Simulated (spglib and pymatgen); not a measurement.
## SmAgAs$_{2}$ structure problem

Consider the following.

```cif
data_Ag4As8Sm4
_chemical_formula_sum 'Sm4 Ag4 As8'
_space_group_name_H-M_alt 'P 1'
_space_group_IT_number 1
_cell_length_a 20.98078
_cell_length_b 3.98836
_cell_length_c 3.98828
_cell_angle_alpha 90.000
_cell_angle_beta 90.000
_cell_angle_gamma 90.000
loop_
_space_group_symop_operation_xyz
  'x, y, z'
loop_
_atom_site_label
_atom_site_type_symbol
_atom_site_fract_x
_atom_site_fract_y
_atom_site_fract_z
_atom_site_occupancy
Sm1 Sm 0.11411 0.75000 0.26623 1
Sm2 Sm 0.88589 0.25000 0.73377 1
Sm3 Sm 0.38589 0.25000 0.76623 1
Sm4 Sm 0.61411 0.75000 0.23377 1
Ag1 Ag 0.24999 0.25000 0.27086 1
Ag2 Ag 0.75001 0.75000 0.72914 1
Ag3 Ag 0.25001 0.75000 0.77086 1
Ag4 Ag 0.74999 0.25000 0.22914 1
As1 As 0.16049 0.25000 0.76787 1
As2 As 0.83951 0.75000 0.23213 1
As3 As 0.33951 0.75000 0.26787 1
As4 As 0.66049 0.25000 0.73213 1
As5 As 0.00031 0.75000 0.77075 1
As6 As 0.99969 0.25000 0.22925 1
As7 As 0.49969 0.25000 0.27075 1
As8 As 0.50031 0.75000 0.72925 1
```

Problem. Determine the space group and list the independent atoms.

Solution. Orthorhombic, point group mmm, Pearson symbol oP16; the primitive cell holds 16 atoms. Sites, in one of the equivalent choices of origin:

Space group Pnma (No. 62); a = 20.981 Å, b = c = 3.988 Å, α = β = γ = 90.00°

```json
[
 {"atom": "Sm", "site": "4c", "symmetry": ".m.", "x": "0.1141", "y": "0.7500", "z": "0.2662"},
 {"atom": "Ag", "site": "4c", "symmetry": ".m.", "x": "0.2500", "y": "0.2500", "z": "0.2709"},
 {"atom": "As", "site": "4c", "symmetry": ".m.", "x": "0.1605", "y": "0.2500", "z": "0.7679"},
 {"atom": "As", "site": "4c", "symmetry": ".m.", "x": "0.4997", "y": "0.2500", "z": "0.2708"}
]
```

Coordinates from mp-1179404 of the Materials Project (computed, not measured). Worked out with spglib and pymatgen to 0.01 Å.
